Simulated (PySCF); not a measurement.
Gas-phase reaction: 3 GaI + 2 H ⇌ 2 GaH + GaI3

Energies from PySCF, thermal terms from the rigid-rotor harmonic-oscillator model, ideal gas at 1 bar. † marks an energy on the PBE0/def2-TZVP geometry and frequencies; other levels use their own. MP2 and CCSD(T) freeze the core. Open shells (unrestricted): H (multiplicity 2); the rest are closed-shell singlets. I: scalar-relativistic def2 core potential, no spin-orbit coupling. Ga: all electrons, no relativistic terms. GaH: computed as isolated molecules; such fragments, hydroxides, amides, oligomers or adducts are transient or little studied in the gas. MP2 isn't extrapolated to the basis-set limit. CCSD(T) isn't extrapolated to the basis-set limit.

```json
[
 {"level": "BLYP/def2-TZVP†", "ΔH°(298 K), kJ": "?"},
 {"level": "CCSD(T)/def2-TZVPP†", "ΔH°(298 K), kJ": "?"},
 {"level": "M06-2X/def2-TZVP†", "ΔH°(298 K), kJ": "?"},
 {"level": "MP2/def2-SVP†", "ΔH°(298 K), kJ": "-250"},
 {"level": "MP2/def2-TZVPP†", "ΔH°(298 K), kJ": "-269"},
 {"level": "PBE/def2-TZVP†", "ΔH°(298 K), kJ": "-222"},
 {"level": "PBE0/def2-QZVP†", "ΔH°(298 K), kJ": "-244"},
 {"level": "PBE0/def2-SVP†", "ΔH°(298 K), kJ": "-238"},
 {"level": "PBE0/def2-TZVP", "ΔH°(298 K), kJ": "-243"},
 {"level": "r2SCAN/def2-TZVP†", "ΔH°(298 K), kJ": "-259"},
 {"level": "ωB97M-V/def2-TZVP†", "ΔH°(298 K), kJ": "?"}
]
```

Q: What belongs in the gaps?

A: 
- BLYP/def2-TZVP†, ΔH°(298 K), kJ: -209
- CCSD(T)/def2-TZVPP†, ΔH°(298 K), kJ: -289
- M06-2X/def2-TZVP†, ΔH°(298 K), kJ: -262
- ωB97M-V/def2-TZVP†, ΔH°(298 K), kJ: -266
